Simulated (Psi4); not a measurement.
Psi4 input (wB97X-D/6-31G*):

```
memory 1500 MB

molecule {
0 3
Si   -1.13951466   -0.08847745    0.20955431
Si    1.14296772   -0.03260259   -0.20687385
H    -1.71000862    1.08833758    0.92220174
H    -1.93685684   -0.34575631   -1.01612785
H     1.95212443   -0.18959475    1.02797943
H     1.64639818    1.14213393   -0.97157982
symmetry c1
no_reorient
no_com
}

set {
  basis 6-31G*
  reference uks
  scf_type pk
  dft_radial_points 99
  dft_spherical_points 590
  e_convergence 1e-8
  d_convergence 1e-7
  maxiter 150
}

e = energy('wb97x-d')
print_out(f'\nFINAL {e:.10f} DIPOLE {variable("CURRENT DIPOLE")[0]:.6f} {variable("CURRENT DIPOLE")[1]:.6f} {variable("CURRENT DIPOLE")[2]:.6f}\n')
```

What final total energy does it give?

-581.23716 Eh.
